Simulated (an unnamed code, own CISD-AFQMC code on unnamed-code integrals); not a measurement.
CH4SSi, SMILES `[SiH3][C]S` (lower singlet; Si–C–S–H torsion 180°) (charge 0, multiplicity 1). This singlet lies 0.57 eV below the relaxed triplet at the level composite: frozen-core CCSD(T) with HF/cc-pVQZ and the correlation energy extrapolated as X^-3 from cc-pVTZ and cc-pVQZ, plus CCSDT(Q) minus CCSD(T) in cc-pVDZ // PBE0-D3(BJ)/def2-TZVP (unnamed code).

Cartesian coordinates (Å):
```xyz
7

Si    -0.9863     0.3186    -0.4018
C      0.5084    -0.7874    -0.4347
S      1.9420    -0.0904    -0.1964
H     -1.8635    -0.2225     0.6686
H     -1.6451     0.1436    -1.7222
H     -0.7758     1.7784    -0.1588
H      2.8202    -1.1402    -0.2770
```
Charge 0, multiplicity 1.

Frozen-core energies in cc-pVDZ from the unnamed code at a geometry from PBE0-D3(BJ)/def2-TZVP; the HF reference has <S^2> = 0.00 (restricted, and unstable towards unrestricted orbitals) and the T1 diagnostic is 0.022.

| level | energy (Ha) |
|---|---|
| HF | -726.55435 |
| MP2 | -726.90716 |
| CCSD | -726.95818 |
| CCSD(T) | -726.97256 |

Question: Estimate the energies of CCSDT, phaseless AFQMC, CISD trial (own CISD-AFQMC code on the unnamed code integrals; ±0.34 mHa) and CCSDT(Q), and give each level's difference from CCSDT(Q).

Answer: 
```json
[
 {"level": "MP2", "energy (Ha)": "-726.90716", "difference from CCSDT(Q) (mHa)": "67.88"},
 {"level": "CCSD", "energy (Ha)": "-726.95818", "difference from CCSDT(Q) (mHa)": "16.86"},
 {"level": "CCSD(T)", "energy (Ha)": "-726.97256", "difference from CCSDT(Q) (mHa)": "2.49"},
 {"level": "CCSDT", "energy (Ha)": "-726.97398", "difference from CCSDT(Q) (mHa)": "1.06"},
 {"level": "phaseless AFQMC, CISD trial (own CISD-AFQMC code on the unnamed code integrals; ±0.34 mHa)", "energy (Ha)": "-726.97560", "difference from CCSDT(Q) (mHa)": "-0.56"},
 {"level": "CCSDT(Q)", "energy (Ha)": "-726.97505", "difference from CCSDT(Q) (mHa)": "0.00"}
]
```
